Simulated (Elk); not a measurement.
Worked example: self-consistent single point of Na3Ca (P1, 4 atoms in the cell) in Elk

Computed with LDA (PW92), all-electron FP-LAPW, Elk's shipped species files, default APW+lo basis (Elk).

The input file:

```
tasks
  0

stype
  0

swidth
  0.00999582

maxscl
  100

avec
   10.1187841987    0.0000000000    0.0000000000
    0.0000000000   10.1187841987    0.0000000000
    0.0000000000    0.0000000000   10.1187841987

atoms
  2
  'Na.in'
  3
  0.0045150000  0.4975080000  0.4993580000    0.0 0.0 0.0
  0.4993830000  0.0042050000  0.5043740000    0.0 0.0 0.0
  0.4966280000  0.4966720000  -0.0055590000    0.0 0.0 0.0
  'Ca.in'
  1
  -0.0005260000  0.0016150000  0.0018260000    0.0 0.0 0.0

ngridk
  4 4 4
```

Log, with long lists cut:

```
│ Elk code version 10.2.4 │

All units are atomic (Hartree, Bohr, etc.)

│ Ground-state run starting from atomic densities │

Lattice vectors :
   10.11878420       0.000000000       0.000000000
   0.000000000       10.11878420       0.000000000
   0.000000000       0.000000000       10.11878420

Unit cell volume      :    1036.060226
Brillouin zone volume :   0.2394167898

Muffin-tin inner radius fraction :   0.1000000000E-01

Nuclei treated as point charges

Species :    1 (Na)
 parameters loaded from : Na.in
 name : sodium
 nuclear charge    :   -11.00000000
 electronic charge :    11.00000000
 atomic mass :    41907.78700
 muffin-tin radius :    2.200000000
 number of radial points in muffin-tin :    397
 atomic positions (lattice), magnetic fields (Cartesian) :
   1 :   0.00504100  0.49589300  0.49753200    0.00000000  0.00000000  0.00000000
   2 :   0.49990900  0.00259000  0.50254800    0.00000000  0.00000000  0.00000000
   3 :   0.49715400  0.49505700  0.99261500    0.00000000  0.00000000  0.00000000

Species :    2 (Ca)
 parameters loaded from : Ca.in
 name : calcium
 nuclear charge    :   -20.00000000
 electronic charge :    20.00000000
 atomic mass :    73057.72469
 muffin-tin radius :    2.400000000
 number of radial points in muffin-tin :    497
 atomic positions (lattice), magnetic fields (Cartesian) :
   1 :   0.00000000  0.00000000  0.00000000    0.00000000  0.00000000  0.00000000

Total number of atoms per unit cell :    4

Spin treatment :
 spin-unpolarised

Number of Bravais lattice symmetries :   48
Number of crystal symmetries         :    1
Crystal has no inversion symmetry
Complex Hermitian eigensolver will be used

k-point grid :      4     4     4
k-point offset :    0.000000000       0.000000000       0.000000000
k-point set is reduced with full crystal symmetry group
Total number of k-points :       64

Muffin-tin radius times maximum |G+k| :    7.000000000
 using average radius
Maximum |G+k| for APW functions       :    3.111111111
Maximum (1/2)|G+k|²                   :    4.839506173
Maximum |G| for potential and density :    12.00000000
 potential will be trimmed for |G| > 2 gkmax
Constant for pseudocharge density :    7
Radial integration step length :    4

G-vector grid sizes :     40    40    40
Number of G-vectors :    30215

Maximum angular momentum used for
 APW functions                      :    8
 outer part of muffin-tin           :    6
 inner part of muffin-tin           :    1

Total nuclear charge    :   -53.00000000
Total core charge       :    16.00000000
Total valence charge    :    37.00000000
Total excess charge     :    0.000000000
Total electronic charge :    53.00000000

Effective Wigner radius, rₛ :    1.671116937

Number of empty states         :   16
Total number of valence states :   35
Total number of core states    :   16

Total number of local-orbitals :   32

Exchange-correlation functional :      3     0     0
 Perdew-Wang/Ceperley-Alder, Phys. Rev. B 45, 13244 (1992)
 gradient requirement :    0
 local density approximation (LDA)

Smearing type :    0
 Gaussian
Smearing width :   0.9995820000E-02
Effective electronic temperature (K) :    3156.430308

Mixing type :    3
 Broyden mixing, J. Phys. A: Math. Gen. 17, L317 (1984)

Kohn-Sham potential initialised from atomic data

│ Self-consistent loop started │
│ Loop number : 1 │
 total energy                :     -1164.50738217
│ Loop number : 2 │
 total energy                :     -1164.50351291
RMS change in Kohn-Sham potential (target) :   0.1256652722E-01 (  0.1000000000E-05)
Absolute change in total energy (target)   :   0.3869255238E-02 (  0.1000000000E-03)
│ Loop number : 3 │
 total energy                :     -1164.48300492
RMS change in Kohn-Sham potential (target) :   0.1203923666E-01 (  0.1000000000E-05)
Absolute change in total energy (target)   :   0.2147530315E-01 (  0.1000000000E-03)
│ Loop number : 4 │
 total energy                :     -1164.33377487
RMS change in Kohn-Sham potential (target) :   0.8999164821E-02 (  0.1000000000E-05)
Absolute change in total energy (target)   :   0.1545988732     (  0.1000000000E-03)
│ Loop number : 5 │
 total energy                :     -1164.08084430
RMS change in Kohn-Sham potential (target) :   0.3939411469E-02 (  0.1000000000E-05)
Absolute change in total energy (target)   :   0.2915802930     (  0.1000000000E-03)
│ Loop number : 6 │
 total energy                :     -1163.95034778
RMS change in Kohn-Sham potential (target) :   0.1357107954E-02 (  0.1000000000E-05)
Absolute change in total energy (target)   :   0.2033915951     (  0.1000000000E-03)
│ Loop number : 7 │
 total energy                :     -1163.88241877
RMS change in Kohn-Sham potential (target) :   0.5951380255E-04 (  0.1000000000E-05)
Absolute change in total energy (target)   :   0.1187769029     (  0.1000000000E-03)
│ Loop number : 8 │
 total energy                :     -1163.88188312
RMS change in Kohn-Sham potential (target) :   0.4596087081E-04 (  0.1000000000E-05)
Absolute change in total energy (target)   :   0.3022987823E-01 (  0.1000000000E-03)
│ Loop number : 9 │
 total energy                :     -1163.88060562
RMS change in Kohn-Sham potential (target) :   0.2117945070E-04 (  0.1000000000E-05)
Absolute change in total energy (target)   :   0.8834968090E-02 (  0.1000000000E-03)
│ Loop number : 10 │
 total energy                :     -1163.88050584
RMS change in Kohn-Sham potential (target) :   0.1016256792E-04 (  0.1000000000E-05)
Absolute change in total energy (target)   :   0.2308527315E-02 (  0.1000000000E-03)
│ Loop number : 11 │
 total energy                :     -1163.88036644
RMS change in Kohn-Sham potential (target) :   0.5262882294E-06 (  0.1000000000E-05)
Absolute change in total energy (target)   :   0.7165320712E-03 (  0.1000000000E-03)
│ Loop number : 12 │
 total energy                :     -1163.88035101
RMS change in Kohn-Sham potential (target) :   0.2331246912E-06 (  0.1000000000E-05)
Absolute change in total energy (target)   :   0.1945616800E-03 (  0.1000000000E-03)
│ Loop number : 13 │
 total energy                :     -1163.88034525
RMS change in Kohn-Sham potential (target) :   0.1453862932E-06 (  0.1000000000E-05)
Absolute change in total energy (target)   :   0.5439507891E-04 (  0.1000000000E-03)
Convergence targets achieved

│ Loop number : 14 │

Energies :
 Fermi                       :     0.345075069662E-01
 sum of eigenvalues          :     -652.234024069
 electron kinetic            :      1168.24002900
 core electron kinetic       :      974.084541666
 Coulomb                     :     -2256.89208616
 Coulomb potential           :     -1721.08065233
 nuclear-nuclear             :     -149.695443641
 electron-nuclear            :     -2493.31263272
 Hartree                     :      386.115990191
 Madelung                    :     -1396.35176000
 xc potential                :     -99.3934007344
 exchange                    :     -71.1837583988
 correlation                 :     -4.04452630223
 total energy                :     -1163.88034187

Density of states at Fermi energy :    63.73705555
 (states/Hartree/unit cell)

Estimated indirect band gap :   0.4242136898E-02
 from k-point     62 to k-point     32
Estimated direct band gap   :   0.4257288601E-02
 at k-point     62

Charges :
 core                        :    16.00000000
 valence                     :    37.00000000
 interstitial                :    4.766349288
 muffin-tins (core leakage)
  species :    1 (Na)
   atom    1                 :    10.05466215     (  0.6661338148E-15)
   atom    2                 :    10.05467972     (  0.5484501742E-13)
   atom    3                 :    10.05469179     (  0.6661338148E-15)
  species :    2 (Ca)
   atom    1                 :    18.06961707     (  0.1959591955E-07)
 total in muffin-tins        :    48.23365071
 total calculated charge     :    53.00518612
 total charge                :    53.00000000
 error                       :   0.5186116913E-02

│ Self-consistent loop stopped │
```

The run converged in 14 iterations. The count includes the last loop, which Elk runs after its targets are met.

The starting cell comes from a database of computed structures (which also holds hypothetical and non-ambient phases and stackings), without a prior relaxation at this level. Its atoms were displaced at random from the sites of space group no. 221. Values depend on the basis (sphere radii, cutoffs, local orbitals), which need not be converged. The log's line on a gap gives a spacing of levels on this mesh, which the program prints for metals too.

Cost on one core of a shared machine: roughly 2 min.
